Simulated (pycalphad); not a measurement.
## Phase fractions of Ta-1.96Al (at.%)

Computed with pycalphad from the COST 507 light-alloy database (1999), at 1 atm. No gas phase is included, though pure Al would boil below 2777 °C. The database dates from 1999; later assessments differ in places, in temperatures and in the compounds included. Phase fractions are per mole of atoms. Kinetics are ignored, which matters at the lower temperatures.

| T (°C) | BCC_A2 | LIQUID | SIGMA |
|---|---|---|---|
| 2777 | 0.975 | 0.025 | - |
| 2677 | 1.000 | - | - |
| 877 | 1.000 | - | - |
| 777 | ___ | - | ___ |
| 677 | 0.966 | - | 0.034 |
| 577 | 0.953 | - | 0.047 |
| 477 | ___ | - | ___ |
| 377 | 0.936 | - | 0.064 |
| 277 | 0.931 | - | 0.069 |

Task: What belongs in the gaps?

Result: 
- 777, BCC_A2: 0.982
- 777, SIGMA: 0.018
- 477, BCC_A2: 0.943
- 477, SIGMA: 0.057

Database names, with the compositions (at.%) that they take in these runs: SIGMA: Ta 73 Al 27. BCC_A2 is bcc.
